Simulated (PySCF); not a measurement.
Gas-phase reaction: GeO2 + 4 F → GeF4 + O2

Computed with PySCF (xtb for GFN2) and rigid-rotor harmonic-oscillator thermochemistry at 1 bar. † marks an energy on the PBE0/def2-TZVP geometry and frequencies; other levels use their own. MP2 and CCSD(T) freeze the core. 6-31G* has spherical d functions here. Open shells (unrestricted): F (multiplicity 2), O2 (multiplicity 3); the rest are closed-shell singlets. GFN2 has no spin-polarisation term. Spin-orbit splitting is ignored; it lowers the true energy and changes the entropy of F. B3LYP is the form with VWN-RPA correlation. Ge: all electrons, no relativistic terms. GeO2: computed as isolated molecules; such fragments, hydroxides, amides, oligomers or adducts are transient or little studied in the gas. MP2 isn't extrapolated to the basis-set limit. CCSD(T) isn't extrapolated to the basis-set limit. Warning, large T1 diagnostic: GeO2 (CCSD(T)/def2-SVP†, CCSD(T)/def2-TZVPP†).

```tsv
level	ΔH°(298 K), kJ
B3LYP/6-31G*	___
CCSD(T)/def2-SVP†	___
CCSD(T)/def2-TZVPP†	-1411
GFN2-xTB	___
HF/6-31G*	___
HF/def2-TZVP†	-1100
M06-2X/def2-TZVP†	-1505
MP2/def2-TZVPP†	-1475
PBE/def2-TZVP†	-1484
PBE0/def2-SVP†	-1463
r2SCAN/def2-TZVP†	-1468
```

**Question.** Complete the blanks.

**Answer.** 
- B3LYP/6-31G*, ΔH°(298 K), kJ: -1459
- CCSD(T)/def2-SVP†, ΔH°(298 K), kJ: -1369
- GFN2-xTB, ΔH°(298 K), kJ: -944
- HF/6-31G*, ΔH°(298 K), kJ: -1087
